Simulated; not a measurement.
**Cost against accuracy: kpoints.mp_grid.grid for YAgS2 (P1, 4 atoms in the cell)**

```
CELL_PARAMETERS angstrom
      1.98446     1.14573     6.93945
     -1.98446     1.14573     6.93945
      0.00000    -2.29146     6.93945
ATOMIC_POSITIONS crystal
  Y  0.99662 0.00043 0.00168
  Ag 0.15120 0.14113 0.15645
  S  0.27057 0.26436 0.25604
  S  0.74062 0.75309 0.74484
```

Computed with HSE06, default PAW files made with PBE (plane waves).

Base settings: basis.ecutwfc = 420 eV; kpoints.mp_grid.grid = 4 4 4; hamiltonian.xc = hse06; hamiltonian.pseudopotentials = {kind: paw} (the program's default PAW files); scf.occupations.method = fixed.

Misses are taken against the tightest run, 5 5 5, which need not be fully converged itself. The energy is the free energy per atom.

Core times come from one kind of shared machine and are given to one figure; runs under 30 s give none.

The starting cell comes from a database of computed structures (which also holds hypothetical and non-ambient phases and stackings), without a prior relaxation at this level. Its atoms were displaced at random from the sites of space group no. 160. The program's pressure includes its estimate of the finite-basis (Pulay) stress.

The runs (kpoints.mp_grid.grid): 1 1 1 | 2 2 2 | 3 3 3 | 4 4 4 | 5 5 5.

Q: Which is the coarsest setting among those run that, with all tighter ones, holds the energy within 20 meV/atom of the reference, and what does it save?

A: 3 3 3, off by 16 meV/atom; it needs about 0.2 of the reference's time.

Q: Which is the coarsest setting among those run that, with all tighter ones, holds the energy within 10 meV/atom of the reference, and what does it save?

A: 4 4 4, off by 3.6 meV/atom; its saving against the reference is no more than about a factor of 2 in time.

Q: What does the step from 3 3 3 to 4 4 4 buy?

A: It takes the miss in the energy from 16 to 3.6 meV/atom, for roughly 3 times the time.

| kpoints.mp_grid.grid | energy less reference (meV/atom) | pressure less reference (GPa) | largest difference in the force on any atom (eV/Å) | core time / reference (rough) |
|---|---|---|---|---|
| 1 1 1 | 1243.01 | 6.23 | 5.230 | – |
| 2 2 2 | 116.07 | 0.62 | 0.371 | – |
| 3 3 3 | 16.34 | 0.15 | 0.061 | 0.2 |
| 4 4 4 | 3.56 | 0.05 | 0.010 | 0.7 |
| 5 5 5 | 0.00 | 0.00 | 0.000 | 1 |

The last two settings still differ by 3.6 meV/atom, so the table cannot show that the reference is converged.

Keys are those of the program.
